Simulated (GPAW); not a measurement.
```xyz
4
Lattice="0.0000 2.9414 2.9414 2.9414 0.0000 2.9414 2.9414 2.9414 0.0000" Properties=species:S:1:pos:R:3 pbc="T T T"
V      4.4015     4.4574     4.4610
V      1.4643     1.4943     1.4836
V     -0.0291    -0.0579    -0.0600
Re     2.9876     2.9304     2.9396
```

Computed with LDA (Perdew-Wang 92), GPAW PAW datasets LDA (gpaw-data 1.0.1) (plane waves; GPAW).

The set-up and first iterations of a GPAW log for V3Re (P1, 4 atoms in the cell):

```
Input parameters:
  convergence: {density: 1e-05,
                energy: 1e-05}
  kpts: [5 5 5]
  maxiter: 100
  mode: {ecut: 800,
         name: pw}
  nbands: -8
  occupations: {name: methfessel-paxton,
                order: 0,
                width: 0.1}
  symmetry: {symmorphic: False,
             tolerance: 0.0005}

species:
  V:
    name: Vanadium
    Z: 23.0
    valence: 13
    core: 10
    charge: 0.0
    file: V.LDA.gz

    # Using partial waves for V as LCAO basis

  Re:
    name: Rhenium
    Z: 75.0
    valence: 13
    core: 62
    charge: 0.0
    file: Re.LDA.gz

    # Using partial waves for Re as LCAO basis

Reference energy: -530729.236023  # eV

Spin-paired calculation

Convergence criteria:
 Maximum [total energy] change in last 3 cyles: 1e-05 eV / valence electron
 Maximum integral of absolute [dens]ity change: 1e-05 electrons / valence electron
 Maximum integral of absolute [eigenst]ate change: 4e-08 eV^2 / valence electron
   [... lines left out ...]
  width: 0.1000  # eV
  order: 0

Eigensolver

Densities:
  Coarse grid: 28*28*28 grid
  Fine grid: 56*56*56 grid
  Total Charge: 0.000000

Density mixing:
  Method: separate
  Backend: pulay
  Linear mixing parameter: 0.05
  old densities: 5
  Damping of long wavelength oscillations: 50

Hamiltonian:
  XC and Coulomb potentials evaluated on a 56*56*56 grid
  External potential:
    NoExternalPotential

Number of atoms: 4
Number of atomic orbitals: 51
Number of bands in calculation: 34
Number of valence electrons: 52
Bands to converge: occupied

Density initialized from atomic densities
  34 bands from LCAO basis set

Atomic positions and initial magnetic moments

Positions:
   0 V      4.401498    4.457394    4.461015    ( 0.0000,  0.0000,  0.0000)
   1 V      1.464310    1.494315    1.483644    ( 0.0000,  0.0000,  0.0000)
   2 V     -0.029141   -0.057887   -0.060020    ( 0.0000,  0.0000,  0.0000)
   3 Re     2.987592    2.930441    2.939621    ( 0.0000,  0.0000,  0.0000)

Unit cell:
           periodic     x           y           z      points  spacing
  1. axis:    yes    0.000000    2.941421    2.941421    28     0.1213
  2. axis:    yes    2.941421    0.000000    2.941421    28     0.1213
  3. axis:    yes    2.941421    2.941421    0.000000    28     0.1213

  Lengths:   4.159797   4.159797   4.159797
  Angles:   60.000000  60.000000  60.000000

Effective grid spacing dv^(1/3) = 0.1324
     iter     time        total  log10-change:
                         energy   eigst   dens
iter:   1 --:--:--   -43.873109
iter:   2 --:--:--   -43.814570   -0.26  -1.44
iter:   3 --:--:--   -42.915363   -0.72  -1.44
iter:   4 --:--:--   -42.553503   -0.82  -1.62
iter:   5 --:--:--   -42.611507   -1.52  -2.01
```

Question: Will this run converge, and how will it end?

Answer: The run converged in 38 iterations. Its thresholds were met; that alone does not show that basis and mesh suffice. It ends on: free energy E − TS (from the program's reference atoms) -42.6059 eV; Fermi level (on the code's own zero) 11.49 eV; pressure 5.44 GPa; largest force (vector length) 1.363 eV/Å. The log goes on:

```
   [... 5 lines left out ...]
iter:  11 --:--:--   -42.596856   -3.39  -2.99
iter:  12 --:--:--   -42.598794   -3.10  -3.03
iter:  13 --:--:--   -42.596537   -3.33  -2.87
   [... lines left out ...]
iter:  16 --:--:--   -42.597052c  -4.49  -3.21
iter:  17 --:--:--   -42.596698c  -4.79  -3.10
iter:  18 --:--:--   -42.596691c  -5.24  -3.24
iter:  19 --:--:--   -42.596720c  -5.01  -3.29
   [... 9 lines left out ...]
iter:  29 --:--:--   -42.596486c  -5.94  -4.22
iter:  30 --:--:--   -42.596483c  -6.96  -4.50
iter:  31 --:--:--   -42.596478c  -6.69  -4.56
iter:  32 --:--:--   -42.596478c  -6.93  -4.68
iter:  33 --:--:--   -42.596478c  -7.53c -4.49
iter:  34 --:--:--   -42.596481c  -6.54  -4.68
iter:  35 --:--:--   -42.596481c  -7.21  -4.90
iter:  36 --:--:--   -42.596480c  -7.78c -4.82
iter:  37 --:--:--   -42.596479c  -7.70c -4.86
iter:  38 --:--:--   -42.596479c  -7.49c -5.02c
Converged after 38 iterations.

Dipole moment: (0.426993, 1.220271, 1.229712) |e|*Ang

Energy contributions relative to reference atoms: (reference = -530729.236023)

Kinetic:        +13.095495
Potential:      -13.445736
External:        +0.000000
XC:             -42.605290
Entropy (-ST):   -0.018939
Local:           +0.368522
SIC:             +0.000000
--------------------------
Free energy:    -42.605948
Extrapolated:   -42.596479

Showing only first 2 kpts
 Kpt  Band  Eigenvalues  Occupancy
  0    24     11.52389    0.59566
  0    25     11.59210    0.13485
  0    26     11.60894    0.08301
  0    27     13.86852    0.00000

  1    24     11.27634    1.99702
  1    25     11.33851    1.96348
  1    26     12.16730    0.00000
  1    27     13.51570    0.00000

Fermi level: 11.48637

No gap
No difference between direct/indirect transitions
Energy (eV): -42.596479

Forces in eV/Ang:
  0 V     0.28106   -0.89162   -0.91980
  1 V     0.26803   -0.51529   -0.31046
  2 V     0.36712    0.91739    0.93865
  3 Re   -0.91632    0.48907    0.29117

Stress tensor:
    -0.037086     0.003119     0.002824
     0.003119    -0.031450     0.002788
     0.002824     0.002788    -0.033303
Stress (GPa, Voigt): [-5.9418 -5.0388 -5.3356  0.4466  0.4524  0.4997]
```

For comparison: a first run was changed to give this one (lattice scaled by 0.98), and from it to this one the free energy goes down by 13.4 meV/atom, the pressure goes from -10.04 to 5.44 GPa and the largest force goes from 1.134 to 1.363 eV/Å.

The starting cell comes from a database of computed structures (which also holds hypothetical and non-ambient phases and stackings), without a prior relaxation at this level. Its atoms were displaced at random from the sites of space group no. 225. For this run, on top of that: lattice scaled by 0.98. Spin-orbit coupling is off. Spin polarisation is off. With a pressure of about 5 GPa the cell is away from its equilibrium volume at this level. Forces in this geometry exceed 1 eV/Å.

The run was DFT LDA (Perdew-Wang 92), plane waves, GPAW PAW datasets LDA (gpaw-data 1.0.1). Main settings of its input:

```
key                              value
-------------------  -----------------
mode                                pw
ecut                            800 eV
xc                                 LDA
kpts                             5 5 5
mesh shift (steps)               0 0 0
occupations.name     methfessel-paxton
occupations.width               0.1 eV
occupations.order                    0
nbands                              -8
convergence.density   1e-05 e/electron
convergence.energy   1e-05 eV/electron
symmetry.symmorphic              false
```
